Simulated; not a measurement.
NaCl (rock salt), cell Na32Cl32, with the crystal as the starting point [in the run: it stayed crystalline; mean temperature 523 K (target 540 K)]; MD at a mean temperature of 523 K and a mean pressure of 0.0 GPa, 3.5 ps sampled (in preparation the cell's shape was held), k-points: Γ only, no spin polarisation or spin-orbit coupling.

Prepared at the same level. On the run's last frame a denser k-mesh moved the forces by 0.001 eV/Å rms, the static pressure by -0.02 GPa and the free energy by -1 meV/atom, which is about how far such values are converged. Warnings of the run: stress scf threshold loose, symmetry auto disabled.

Problem. What is the computed first peak of g(Na-Na); coordination of Na (bonds up to Cl-Na 3.86 Å); first peak of g(Cl-Cl); density (r2SCAN)?

Solution. 
The first peak of g(Na-Na) is 4.03 Å, height 4.4 and the coordination of Na (bonds up to Cl-Na 3.86 Å) is 6.00 (6-fold 100 %). The first peak of g(Cl-Cl) is 4.02 Å, height 4.9 and the density comes out as 2.07 g/cm³.
